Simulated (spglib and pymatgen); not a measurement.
# Sr₃CaS₄: one structure

An unreduced description of a crystal follows.

```
CELL_PARAMETERS angstrom
      4.21988     5.96620     0.00000
      0.00000     0.00000     4.21954
      8.43975     0.00000    -4.21954
ATOMIC_POSITIONS crystal
  Ca 0.48257 0.41711 0.69392
  S  0.48257 0.15834 0.93515
  S  0.99147 0.66266 0.93947
  S  0.48257 0.67588 0.45269
  S  0.97367 0.17156 0.44837
  Sr 0.98257 0.41711 0.19392
  Sr 0.48257 0.91711 0.19392
  Sr 0.98257 0.91711 0.69392
```

Q: Find the space group, the conventional cell and the occupied Wyckoff positions.

A: Orthorhombic, point group mmm, Pearson symbol oS16; the primitive cell holds 8 atoms. Sites, in one of the equivalent choices of origin:

Space group Cmmm (No. 65); a = 8.440 Å, b = 11.932 Å, c = 4.220 Å, α = β = γ = 90.00°

```json
[
 {"atom": "Sr", "site": "4f", "symmetry": "..2/m", "x": "0.2500", "y": "0.2500", "z": "0.5000"},
 {"atom": "Sr", "site": "2b", "symmetry": "mmm", "x": "0.0000", "y": "0.5000", "z": "0.0000"},
 {"atom": "Ca", "site": "2a", "symmetry": "mmm", "x": "0.0000", "y": "0.0000", "z": "0.0000"},
 {"atom": "S", "site": "4i", "symmetry": "m2m", "x": "0.0000", "y": "0.2456", "z": "0.0000"},
 {"atom": "S", "site": "4h", "symmetry": "2mm", "x": "0.2588", "y": "0.5000", "z": "0.5000"}
]
```

Coordinates from mp-1218367 of the Materials Project (computed, not measured). Analysis: spglib and pymatgen, 0.01 Å.
